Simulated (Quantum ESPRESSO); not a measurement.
Quantum ESPRESSO 7.5, DFT, PBE, plane waves, PseudoDojo 0.5 standard norm-conserving PBE (local tails restored to the Coulomb form): fcc Al, atoms displaced (Al16), 16 atoms. Basis and mesh were picked for this test and aren't claimed converged.

```
Property                                                Value
----------------------------  -------------------------------
cell                          8.10, 8.10, 4.05 Å; 90, 90, 90°
distance to the nearest atom                   2.72 to 2.80 Å
task                                                      scf
k mesh                                                  3×3×5
ecutwfc                                                 40 Ry
ecutrho                                                160 Ry
occupations                                          smearing
smearing                                                   mv
degauss                                               0.02 Ry
conv_thr                                           1.6e-08 Ry
tprnfor                                                  true
tstress                                                 false
k-point pools (-nk)                                         8
diagonalization                               david (default)
k-points computed                                          23
bands                                                      29
electrons                                                  48
G-vectors of the density                                61363
FFT grid                                             64×64×32
```

One run each.

All on 8 ranks. Base settings, kept where nothing else is said: mixing_mode = plain (default), mixing_beta = 0.7 (default), mixing_ndim = 8 (default). The settings tried:
- the base settings
- mixing_beta = 0.2
- mixing_mode = local-TF, mixing_beta = 0.2
- mixing_beta = 1
- mixing_mode = local-TF
- mixing_ndim = 4
- mixing_beta = 0.1
- mixing_mode = TF, mixing_beta = 0.4
- mixing_ndim = 2
- mixing_mode = TF, mixing_beta = 0.1
- mixing_mode = local-TF, mixing_beta = 0.1
- mixing_mode = TF, mixing_beta = 1
- mixing_ndim = 16
- mixing_beta = 0.4
- mixing_mode = TF
- mixing_mode = TF, mixing_beta = 0.2
- mixing_mode = local-TF, mixing_beta = 0.4

### Question
Which settings need the fewest SCF iterations, which the most, and do any fail to converge?

### Answer
Fewest SCF iterations, with those close behind: mixing_beta = 0.4 (12); mixing_beta = 0.2 (13); mixing_mode = local-TF (13); the base settings (14); mixing_mode = TF (14); mixing_beta = 1 (15); mixing_ndim = 16 (15). Most among those that reach the base run's result: mixing_mode = TF, mixing_beta = 0.1 (37). All converged.

```
setting                                    SCF iterations        end
-----------------------------------------  --------------  ---------
mixing_beta = 0.4                                      12  converged
mixing_beta = 0.2                                      13  converged
mixing_mode = local-TF                                 13  converged
the base settings                                      14  converged
mixing_mode = TF                                       14  converged
mixing_beta = 1                                        15  converged
mixing_ndim = 16                                       15  converged
mixing_mode = TF, mixing_beta = 0.4                    16  converged
mixing_mode = TF, mixing_beta = 1                      16  converged
mixing_ndim = 4                                        18  converged
mixing_mode = TF, mixing_beta = 0.2                    19  converged
mixing_mode = local-TF, mixing_beta = 0.4              19  converged
mixing_ndim = 2                                        20  converged
mixing_beta = 0.1                                      21  converged
mixing_mode = local-TF, mixing_beta = 0.1              22  converged
mixing_mode = local-TF, mixing_beta = 0.2              28  converged
mixing_mode = TF, mixing_beta = 0.1                    37  converged
```
